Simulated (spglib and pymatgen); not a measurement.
# Mo2N: a form to analyse

Space group R-3m, hexagonal axes (No. 166); a = b = 2.8816 Å, c = 15.0063 Å, α = β = 90.00°, γ = 120.00°

| atom | site | symmetry | x | y | z |
|---|---|---|---|---|---|
| Mo | 6c | 3m | 0.0000 | 0.0000 | 0.2429 |
| N | 3a | -3m | 0.0000 | 0.0000 | 0.0000 |

List the strongest reflections for Ag Kα radiation (λ = 0.560885 Å).

Simulated powder pattern, Ag Kα, λ = 0.560885 Å (kinematic, ideal powder, no thermal factors, no anomalous dispersion; the 30 strongest lines at most, above 1 %, up to 2θ = 30°):

```tsv
2θ (°)	I/Imax (%)	hkl
12.88	36	(0006)
13.08	1.6	(1 0 -1 1)
13.60	100	(0 1 -1 2)
15.51	89	(1 0 -1 4)
16.81	5.2	(0 1 -1 5)
19.37	2.9	(0009)
19.86	2.5	(1 0 -1 7)
21.56	30	(0 1 -1 8)
22.45	30	(1 1 -2 0)
25.19	14	(1 0 -1 10)
25.92	4.8	(0 0 0 12)
25.96	29	(1 1 -2 6)
26.34	15	(2 0 -2 2)
27.10	2.7	(0 1 -1 11)
27.40	16	(0 2 -2 4)
29.81	4.3	(1 1 -2 9)
```

Coordinates from mp-1221525 of the Materials Project (computed, not measured). Worked out with spglib and pymatgen to 0.01 Å.
